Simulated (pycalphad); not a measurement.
CALPHAD calculation (pycalphad, COST 507 light-alloy database (1999)), 1 atm. No gas phase is included, though pure Zn would boil below 1450 K. The database dates from 1999; later assessments differ in places, in temperatures and in the compounds included. Diffusion is slow at the low end, where real alloys seldom reach equilibrium.

Question: How does the equilibrium phase assembly of Cu-73.1Zn (at.%) change on cooling from 1450 K to 350 K?

Answer: 
```json
[
 {"T (K)": "1047.2", "phases above": "liquid", "phases below": "CUZN_GAMMA + liquid"},
 {"T (K)": "972.3", "phases above": "CUZN_GAMMA + liquid", "phases below": "bcc + liquid"},
 {"T (K)": "953.7", "phases above": "bcc + liquid", "phases below": "bcc"},
 {"T (K)": "919.2", "phases above": "bcc", "phases below": "bcc + CUZN_GAMMA"},
 {"T (K)": "832.0", "phases above": "bcc + CUZN_GAMMA", "phases below": "CUZN_GAMMA + hcp"}
]
```
Changes were sought between steps of 50 K, so a narrower field can be missed.

Database names, with the compositions (at.%) that they take in these runs: CUZN_GAMMA: Zn 64-69 Cu 31-36. In Cu-Zn the hcp model also describes the ε phase near CuZn₄.
